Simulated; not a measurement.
Species: H2BrGe, SMILES `[GeH2][Br]` (charge 0, multiplicity 2).

Q: Give a relaxed geometry from B3LYP-D3(BJ)/def2-SVP.

A: the end point of this relaxation (outside a Z-matrix the atoms follow the SMILES, hydrogens last).
Cartesian coordinates (Å) in one orientation:
```xyz
4

Ge    -0.254     0.010     0.458
Br     2.009    -0.086    -0.119
H     -0.822     1.318    -0.165
H     -0.932    -1.241    -0.173
```
